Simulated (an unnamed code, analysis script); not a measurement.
# Calculated records

**Fixed-spin-moment curve of BaMn2Sb2**

Symmetry: I4/mmm, No. 139, tetragonal system. The conventional cell has a = 4.530 Å, b = 4.530 Å, c = 12.944 Å, α = 90.00°, β = 90.00°, γ = 90.00°. Nearest to Ba lie 8 Sb at 3.66 Å and 8 Mn at 3.95 Å. Mn has 4 Sb at 2.70 Å and 4 Mn at 3.20 Å and 4 Ba at 3.95 Å nearest. Sb has 4 Mn at 2.70 Å and 1 Sb at 3.53 Å and 4 Ba at 3.66 Å nearest. Farther neighbours are not listed.

```xyz
5
Lattice="-2.2652 2.2652 6.4719 2.2652 -2.2652 6.4719 2.2652 2.2652 -6.4719" Properties=species:S:1:pos:R:3 pbc="T T T"
Ba    0.0000    0.0000    0.0000
Mn    0.0000    2.2652    3.2360
Mn    2.2652    0.0000    3.2360
Sb    0.0000    0.0000    8.2353
Sb    0.0000    0.0000    4.7085
```

```
method                                             : PBE, PAW set soft_2; collinear runs at fixed total moment and in a field on the spins (and 4 further levels or steps)
program                                            : the unnamed code and analysis script 1
settings of one run                                : cutoff 420 eV, 12×12×12 k-mesh, Fermi-Dirac occupations, smearing width 0.05 eV
notes                                              : In doubt: warnings of the run leave room for a lower electronic state (unnamed code, analysis script), so energies may not be the lowest and differences between runs may mislead. The program’s warnings: look outside group and minimisation memory short.
state of the free run                              : ferromagnetic
net moment of the free run                         : 7.61 μB
energy of the free run from the state without spin : -1910 meV a cell
lowest of the fixed moments tried                  : M = 7.689 μB, -1909 meV
dM/dB between 0 and 300 T                          : 0.254 μB a cell per 1000 T
```

At this level the system is magnetic: the free run keeps 3.59 μB on the largest site. No other order was typed. Among the fixed moments, E(M) falls 1909 meV below the state without spin and is lowest near 7.689 μB on this grid.

Measured cost of this study's runs, whether or not they are used above (unnamed code, BaMn2Sb2, 5 atoms, cutoff 420 eV), on shared hosts:

| run | level | k-mesh | hardware | runs | wall time |
| --- | --- | --- | --- | --- | --- |
| SCF | PBE, spin-polarised | 10×10×10 | 1 thread of Arm Neoverse V1 | 1 | 2.2 min |
| SCF, from a saved state | PBE, spin-polarised | 12×12×12 | 2 threads of Arm Neoverse V1 | 1 | 54 s |
| SCF | PBE | 12×12×12 | 1 thread of Arm Neoverse V1 | 2 | 49 to 53 s each |
| SCF | PBE, spin-polarised | 12×12×12 | 1 thread of Arm Neoverse V1 | 13 | 2.8 to 5.9 min each |
| SCF (altered settings) | PBE, spin-polarised | 12×12×12 | 2 threads of Arm Neoverse V1 | 1 | 88 s |

Each time is that of one step. Some steps read the files of earlier runs, which need not all be listed here.

[Logs and program files are shortened in this print: banners, set-up blocks, solver, clock and traceback lines can be left out without a mark of their own.]

[Logs are printed without paths, hosts, clocks, repeated set-up lines and the standing remarks that a program may print on its own settings, such as how far it seeks lower states.]

[Hosts, paths, dates, database ids (printed as entryN), source tags and the programs' standing remarks are cut or masked in the printed files.]
